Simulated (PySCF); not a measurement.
Gas-phase reaction: SnH₃Cl + 2 SnCl₂ → SnHCl₃ + 2 SnHCl

Method: PySCF energies plus ideal-gas RRHO corrections (1 bar). † marks an energy on the PBE0/def2-TZVP geometry and frequencies; other levels use their own. MP2 and CCSD(T) freeze the core. All species are closed-shell singlets. Sn: scalar-relativistic def2 core potential, no spin-orbit coupling. SnH₃Cl, SnHCl₃, SnHCl: computed as isolated molecules; such fragments, hydroxides, amides, oligomers or adducts are transient or little studied in the gas. MP2 isn't extrapolated to the basis-set limit; its ΔH°(298 K) is 121.5 kJ in def2-SVP and 139.8 kJ in def2-TZVPP. CCSD(T) isn't extrapolated to the basis-set limit; its ΔH°(298 K) is 116.6 kJ in def2-SVP and 129.0 kJ in def2-TZVPP. The harmonic model lacks anharmonicity and excited electronic states, which grow with temperature; levels with a mode under 35 cm⁻¹ are left out. Soft modes under 120 cm⁻¹ make the harmonic entropy rough for SnCl₂, SnHCl₃.

```json
[
 {"level": "BLYP/def2-TZVP†", "ΔE electronic, kJ": "153", "ΔH°(298 K), kJ": "148", "ΔS°(298 K), J/K": "6", "ΔG°(1000 K), kJ": "141"},
 {"level": "CCSD(T)/def2-TZVPP†", "ΔE electronic, kJ": "134", "ΔH°(298 K), kJ": "129", "ΔS°(298 K), J/K": "6", "ΔG°(1000 K), kJ": "122"},
 {"level": "M06-2X/def2-TZVP†", "ΔE electronic, kJ": "130", "ΔH°(298 K), kJ": "125", "ΔS°(298 K), J/K": "6", "ΔG°(1000 K), kJ": "118"},
 {"level": "MP2/def2-SVP†", "ΔE electronic, kJ": "127", "ΔH°(298 K), kJ": "121", "ΔS°(298 K), J/K": "6", "ΔG°(1000 K), kJ": "114"},
 {"level": "MP2/def2-TZVPP†", "ΔE electronic, kJ": "145", "ΔH°(298 K), kJ": "140", "ΔS°(298 K), J/K": "6", "ΔG°(1000 K), kJ": "132"},
 {"level": "PBE/def2-SVP", "ΔE electronic, kJ": "148", "ΔH°(298 K), kJ": "143", "ΔS°(298 K), J/K": "6", "ΔG°(1000 K), kJ": "135"},
 {"level": "PBE/def2-TZVP†", "ΔE electronic, kJ": "150", "ΔH°(298 K), kJ": "145", "ΔS°(298 K), J/K": "6", "ΔG°(1000 K), kJ": "137"},
 {"level": "PBE0/def2-QZVP†", "ΔE electronic, kJ": "144", "ΔH°(298 K), kJ": "139", "ΔS°(298 K), J/K": "6", "ΔG°(1000 K), kJ": "131"},
 {"level": "LDA/def2-TZVP†", "ΔE electronic, kJ": "154", "ΔH°(298 K), kJ": "149", "ΔS°(298 K), J/K": "6", "ΔG°(1000 K), kJ": "142"},
 {"level": "ωB97M-V/def2-TZVP†", "ΔE electronic, kJ": "137", "ΔH°(298 K), kJ": "132", "ΔS°(298 K), J/K": "6", "ΔG°(1000 K), kJ": "124"},
 {"level": "ωB97X-V/def2-TZVP†", "ΔE electronic, kJ": "136", "ΔH°(298 K), kJ": "131", "ΔS°(298 K), J/K": "6", "ΔG°(1000 K), kJ": "124"}
]
```
ΔH° is lowest at MP2/def2-SVP† and highest at LDA/def2-TZVP†. No reference value is set beside these.
